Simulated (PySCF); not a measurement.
Gas-phase reaction: 2 GaCl₂NH₂ = 2 GaCl + N₂ + 2 HCl + 2 H

Method: PySCF energies plus ideal-gas RRHO corrections (1 bar). † marks an energy on the PBE0/def2-TZVP geometry and frequencies. MP2 and CCSD(T) freeze the core. Open shells (unrestricted): H (multiplicity 2); the rest are closed-shell singlets. Ga: all electrons, no relativistic terms. GaCl₂NH₂: computed as isolated molecules; such fragments, hydroxides, amides, oligomers or adducts are transient or little studied in the gas. MP2 isn't extrapolated to the basis-set limit. CCSD(T) isn't extrapolated to the basis-set limit.

PBE0/def2-QZVP† gives ΔH°(298 K) = 808 kJ.

What do CCSD(T)/def2-TZVPP†, MP2/def2-TZVPP†, ωB97M-V/def2-TZVP† give?

CCSD(T)/def2-TZVPP†: 807 kJ; MP2/def2-TZVPP†: 830 kJ; ωB97M-V/def2-TZVP†: 790 kJ. For scale, ΔH°(298 K) is 808 kJ at this level, 790 kJ at ωB97M-V/def2-TZVP†, and runs from 613 to 1037 kJ over the 20 levels computed.
